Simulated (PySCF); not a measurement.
Bonds broken one at a time in the series CF3-X. All species are isolated molecules in the gas phase. One relaxed conformer stands for each flexible species; it need not be the lowest. Strings in code marks are SMILES.

All values below come from B3LYP-D3(BJ)/def2-TZVP (PySCF). B3LYP has the VWN-RPA correlation part, as in Gaussian. 

A: radical fragment (`[BH2]`)
B: radical fragment (`F[C](B)F` (H–B–C–F torsion 180°))
C: radical fragment (`F[C](F)[SeH]` (F–C–Se–H torsion 177°))
D: radical fragment (`[I]`)
E: radical fragment (`[Br]`)

Question: Which member has the lowest highest occupied spin orbital?

Answer: E (-8.51 eV); next is D (-7.63 eV).
